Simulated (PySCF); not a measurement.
Gas-phase reaction: SiCl₂F₂ → SiCl₂ + F₂

Computed with PySCF (xtb for GFN2) and rigid-rotor harmonic-oscillator thermochemistry at 1 bar. † marks an energy on the PBE0/def2-TZVP geometry and frequencies; other levels use their own. MP2 freezes the core. All species are closed-shell singlets. MP2 isn't extrapolated to the basis-set limit.

GFN2-xTB gives ΔH°(298 K) = 766 kJ.

What do PBE0/def2-SVP†, MP2/def2-SVP†, MP2/def2-TZVPP† give?

PBE0/def2-SVP†: 903 kJ; MP2/def2-SVP†: 957 kJ; MP2/def2-TZVPP†: 1005 kJ. For scale, ΔH°(298 K) is 766 kJ at this level, 949 kJ at ωB97M-V/def2-TZVP†, and runs from 766 to 1019 kJ over the 20 levels computed († marks an energy on the PBE0/def2-TZVP geometry).
